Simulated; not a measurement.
composition Al13Cu3, cell Al52Cu12, brought to this temperature after a much hotter stage [in the run: it was liquid; mean temperature 930 K (target 890 K); density 3.31 g/cm³; one k-point, which a denser mesh shifts by 0.1 GPa in pressure and 0.07 eV/Å in forces]. The atoms began on random sites, so units and networks may differ from a laboratory melt's. Bonds are counted up to Al-Al 3.82 Å, Al-Cu 3.54 Å, Cu-Cu 3.30 Å.

Problem. What distribution of Al-Al-Al angles does PBEsol run with an electronic-structure code give?

Solution. mean 96°, standard deviation 34°.
```
angle (°) | p (1/°)
      1.5 |  0.0000
      4.5 |  0.0000
      7.5 |  0.0000
     10.5 |  0.0000
     13.5 |  0.0000
     16.5 |  0.0000
     19.5 |  0.0000
     22.5 |  0.0000
     25.5 |  0.0000
     28.5 |  0.0000
     31.5 |  0.0000
     34.5 |  0.0000
     37.5 |  0.0000
     40.5 | # 0.0008
     43.5 | ###### 0.0033
     46.5 | ############## 0.0072
     49.5 | ###################### 0.0112
     52.5 | ########################### 0.0141
     55.5 | ############################## 0.0155
     58.5 | ############################# 0.0151
     61.5 | ######################### 0.0131
     64.5 | ##################### 0.0111
     67.5 | ################## 0.0091
     70.5 | ############### 0.0075
     73.5 | ############# 0.0067
     76.5 | ############ 0.0063
     79.5 | ############ 0.0063
     82.5 | ############ 0.0064
     85.5 | ############# 0.0069
     88.5 | ############### 0.0075
     91.5 | ################ 0.0082
     94.5 | ################# 0.0089
     97.5 | ################### 0.0098
    100.5 | #################### 0.0103
    103.5 | ##################### 0.0107
    106.5 | ##################### 0.0108
    109.5 | #################### 0.0105
    112.5 | #################### 0.0102
    115.5 | ################## 0.0095
    118.5 | ################# 0.0089
    121.5 | ################ 0.0082
    124.5 | ############## 0.0074
    127.5 | ############# 0.0069
    130.5 | ############# 0.0065
    133.5 | ############ 0.0061
    136.5 | ############ 0.0059
    139.5 | ########### 0.0056
    142.5 | ########### 0.0055
    145.5 | ########## 0.0053
    148.5 | ########## 0.0050
    151.5 | ######### 0.0046
    154.5 | ######## 0.0043
    157.5 | ####### 0.0038
    160.5 | ###### 0.0034
    163.5 | ##### 0.0028
    166.5 | #### 0.0022
    169.5 | ### 0.0018
    172.5 | ## 0.0013
    175.5 | # 0.0007
    178.5 |  0.0002
```
